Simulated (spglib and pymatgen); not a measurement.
Space group C2/m (No. 12); a = 10.357 Å, b = 8.803 Å, c = 6.696 Å, α = γ = 90.00°, β = 109.01°

```tsv
atom	site	symmetry	x	y	z
Cr	2c	2/m	0.5000	0.5000	0.5000
H	8j	1	0.3676	0.2380	0.3825
H	8j	1	0.2885	0.3676	0.2139
H	8j	1	0.4296	0.2890	0.1952
I	2b	2/m	0.0000	0.5000	0.0000
N	8j	1	0.1158	0.1702	0.6995
Cl	4i	m	0.1548	0.0000	0.3157
```

Question: Generate every atomic position in the conventional cell.

Answer: 40 atoms, in fractional coordinates:

```
atom       x       y       z
----  ------  ------  ------
Cr    0.0000  0.0000  0.5000
Cr    0.5000  0.5000  0.5000
H     0.1324  0.2620  0.6175
H     0.1324  0.7380  0.6175
H     0.3676  0.2380  0.3825
H     0.3676  0.7620  0.3825
H     0.6324  0.2380  0.6175
H     0.6324  0.7620  0.6175
H     0.8676  0.2620  0.3825
H     0.8676  0.7380  0.3825
H     0.2115  0.1324  0.7861
H     0.2115  0.8676  0.7861
H     0.2885  0.3676  0.2139
H     0.2885  0.6324  0.2139
H     0.7115  0.3676  0.7861
H     0.7115  0.6324  0.7861
H     0.7885  0.1324  0.2139
H     0.7885  0.8676  0.2139
H     0.0704  0.2110  0.8048
H     0.0704  0.7890  0.8048
H     0.4296  0.2890  0.1952
H     0.4296  0.7110  0.1952
H     0.5704  0.2890  0.8048
H     0.5704  0.7110  0.8048
H     0.9296  0.2110  0.1952
H     0.9296  0.7890  0.1952
I     0.0000  0.5000  0.0000
I     0.5000  0.0000  0.0000
N     0.1158  0.1702  0.6995
N     0.1158  0.8298  0.6995
N     0.3842  0.3298  0.3005
N     0.3842  0.6702  0.3005
N     0.6158  0.3298  0.6995
N     0.6158  0.6702  0.6995
N     0.8842  0.1702  0.3005
N     0.8842  0.8298  0.3005
Cl    0.1548  0.0000  0.3157
Cl    0.3452  0.5000  0.6843
Cl    0.6548  0.5000  0.3157
Cl    0.8452  0.0000  0.6843
```

Coordinates from mp-1181888 of the Materials Project (computed, not measured). Analysis: spglib and pymatgen, 0.01 Å.
